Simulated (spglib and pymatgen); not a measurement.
## ErZnGa: one structure

A powder of ErZnGa is hexagonal.

Simulated powder pattern, Cu Kα, λ = 1.54184 Å (kinematic, ideal powder, no thermal factors, no anomalous dispersion; the 18 strongest lines at most, above 1 %, up to 2θ = 90°):

```
2θ (°)  I/Imax (%)
------  ----------
23.61           22
26.83          3.1
34.85          100
41.51           56
45.48          5.6
48.31          3.5
51.85          6.5
55.28           27
57.73          7.0
65.55          2.9
68.50           16
71.40          2.8
71.44           24
73.57          3.5
75.73          9.2
78.53          2.0
86.79          4.6
88.19          4.6
```

Question: Index the lines and give the lattice centring and cell parameters.

Answer: Centring P, a = b = 4.3507 Å, c = 7.0529 Å, α = β = 90.00°, γ = 120.00°. Lines: 23.61° (1 0 -1 0), 26.83° (1 0 -1 1), 34.85° (1 0 -1 2), 41.51° (1 1 -2 0), 45.48° (1 0 -1 3), 48.31° (2 0 -2 0), 51.85° (0004), 55.28° (2 0 -2 2), 57.73° (1 0 -1 4), 65.55° (2 1 -3 0), 68.50° (1 1 -2 4), 71.40° (1 0 -1 5), 71.44° (2 1 -3 2), 73.57° (2 0 -2 4), 75.73° (3 0 -3 0), 78.53° (2 1 -3 3), 86.79° (1 0 -1 6), 88.19° (2 1 -3 4). The structure behind the pattern has space group P6₃mc (No. 186); the lines alone need not fix it.

The structure is the DFT-relaxed one (GGA, GGA+U or r2SCAN) of Materials Project entry mp-1018694. Analysis: spglib and pymatgen, 0.01 Å.
